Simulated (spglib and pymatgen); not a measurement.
```
FeGe2
1.0
   -2.95955     2.95955     2.45140
    2.95955    -2.95955     2.45140
    2.95955     2.95955    -2.45140
Fe Ge
2 4
Direct
  0.75000   0.75000   0.00000
  0.25000   0.25000   0.00000
  0.15489   0.65489   0.80978
  0.84511   0.34511   0.19022
  0.65489   0.84511   0.50000
  0.34511   0.15489   0.50000
```

**Question.** Compute the reciprocal basis b1, b2, b3 (a_i·b_j = 2π δ_ij).

**Answer.** rows in 1/Å:
```
0.0000  1.0615  1.2815
1.0615  0.0000  1.2815
1.0615  1.0615  0.0000
```

Zone volume 2.888 Å⁻³.

**Question.** How many irreducible k-points remain of a Γ-centred 9×9×9 mesh, with time reversal?

**Answer.** 75 of 729.

The structure is the DFT-relaxed one (GGA, GGA+U or r2SCAN) of Materials Project entry mp-21117. By spglib and pymatgen, symprec 0.01 Å.
